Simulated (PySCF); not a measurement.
Gas-phase reaction: 2 CH2F + CHF ⇌ CF3 + C2H5

Energies from PySCF, thermal terms from the rigid-rotor harmonic-oscillator model, ideal gas at 1 bar. † marks an energy on the PBE0/def2-TZVP geometry and frequencies; other levels use their own. MP2 freezes the core. Open shells (unrestricted): CH2F (multiplicity 2), CF3 (multiplicity 2), C2H5 (multiplicity 2); the rest are closed-shell singlets. CH2F, CHF: computed as isolated molecules; such fragments, hydroxides, amides, oligomers or adducts are transient or little studied in the gas. MP2 isn't extrapolated to the basis-set limit.

PBE/def2-SVP gives ΔH°(298 K) = -482 kJ.

Task: What do PBE/def2-TZVP†, BLYP/def2-TZVP†, MP2/def2-SVP† give?

Result: PBE/def2-TZVP†: -451 kJ; BLYP/def2-TZVP†: -404 kJ; MP2/def2-SVP†: -485 kJ. For scale, ΔH°(298 K) is -482 kJ at this level, -433 kJ at ωB97M-V/def2-TZVP†, and runs from -521 to -396 kJ over the 20 levels computed († marks an energy on the PBE0/def2-TZVP geometry).
